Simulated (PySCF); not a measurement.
Gas-phase reaction: In(CH3)3 + 3 InCH3 = 4 InH3 + C6H6

Energies from PySCF, thermal terms from the rigid-rotor harmonic-oscillator model, ideal gas at 1 bar. † marks an energy on the PBE0/def2-TZVP geometry and frequencies; other levels use their own. All species are closed-shell singlets. B3LYP is the form with VWN-RPA correlation. In: scalar-relativistic def2 core potential, no spin-orbit coupling. InCH3, InH3: computed as isolated molecules; such fragments, hydroxides, amides, oligomers or adducts are transient or little studied in the gas.

```tsv
level	ΔH°(298 K), kJ
B3LYP/def2-TZVP†	___
HF/def2-TZVP†	236
PBE/def2-SVP	289
PBE/def2-TZVP†	327
PBE0/def2-TZVP	___
ωB97M-V/def2-TZVP†	___
```

### Question
Complete the blanks.

### Answer

- B3LYP/def2-TZVP†, ΔH°(298 K), kJ: 327
- PBE0/def2-TZVP, ΔH°(298 K), kJ: 312
- ωB97M-V/def2-TZVP†, ΔH°(298 K), kJ: 281
